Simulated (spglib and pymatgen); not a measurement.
VP2O7 structure problem

VP₂O₇: monoclinic, a = 15.5758 Å, b = 4.3274 Å, c = 9.8825 Å, α = 90.00°, β = 127.49°, γ = 90.00°.

Q: Give the spacings of the planes (231) and (2 1 -1) and the angle between them.

A: d(231) = 1.351 Å, d(2 1 -1) = 3.760 Å, angle between normals 30.2°; both lie in the zone [-1 1 -1].

Q: Give the spacings of the planes (103) and (2 -1 1) and the angle between them.

A: d(103) = 2.290 Å, d(2 -1 1) = 2.875 Å, angle between normals 45.8°; both lie in the zone [3 5 -1].

Q: Compute d for (3 3 -1) and (001) and their interplanar angle.

A: d(3 3 -1) = 1.389 Å, d(001) = 7.841 Å, angle between normals 88.4°; both lie in the zone [1 -1 0].

Coordinates from mp-18942 of the Materials Project (computed, not measured). Worked out with spglib and pymatgen to 0.01 Å.
